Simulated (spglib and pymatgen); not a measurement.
Total pair distribution g(r) of the ideal crystal, all pairs weighted alike, broadened by a Gaussian of σ = 0.08 Å:

(r (Å), g(r)): (1.5, 0.00); (1.6, 0.20); (1.7, 2.06); (1.8, 4.43); (1.9, 2.02); (2.0, 0.19); (2.1, 0.00); (2.2, 0.00); (2.3, 0.00); (2.4, 0.00); (2.5, 0.00); (2.6, 0.00); (2.7, 0.02); (2.8, 0.48); (2.9, 2.11); (3.0, 1.98); (3.1, 0.39); (3.2, 0.04); (3.3, 0.55); (3.4, 2.92); (3.5, 3.97); (3.6, 2.90); (3.7, 1.20); (3.8, 0.13); (3.9, 0.01); (4.0, 0.13); (4.1, 0.86); (4.2, 1.15); (4.3, 0.34); (4.4, 0.44); (4.5, 1.81); (4.6, 1.63); (4.7, 0.31); (4.8, 0.01); (4.9, 0.06); (5.0, 0.68); (5.1, 1.65); (5.2, 0.89); (5.3, 0.76); (5.4, 1.92); (5.5, 1.15); (5.6, 0.15); (5.7, 0.12); (5.8, 1.18); (5.9, 2.49); (6.0, 1.35)

Question: Which structure gives this pair distribution?
(A) RbVN2, I-42d (No. 122), a = b = 5.7813 Å, c = 8.1992 Å, α = β = γ = 90.00°
(B) Mg2VN3, Cmc2₁ (No. 36), a = 9.8720 Å, b = 5.7994 Å, c = 5.0431 Å, α = β = γ = 90.00°
(C) CsVN2, Fd-3m, origin choice 1 (No. 227), a = b = c = 8.3439 Å, α = β = γ = 90.00°
(D) Cs3VSe4, I-43m (No. 217), a = b = c = 8.6077 Å, α = β = γ = 90.00°

Answer: C, CsVN2, Fd-3m, origin choice 1 (No. 227), a = b = c = 8.3439 Å, α = β = γ = 90.00°

Other candidates: RbVN2, DFT-relaxed, Materials Project mp-1029312; Mg2VN3, DFT-relaxed, Materials Project mp-1029368; Cs3VSe4, DFT-relaxed, Materials Project mp-1120763.

Structure: Materials Project mp-1029293, relaxed with DFT. Worked out with spglib and pymatgen to 0.01 Å.
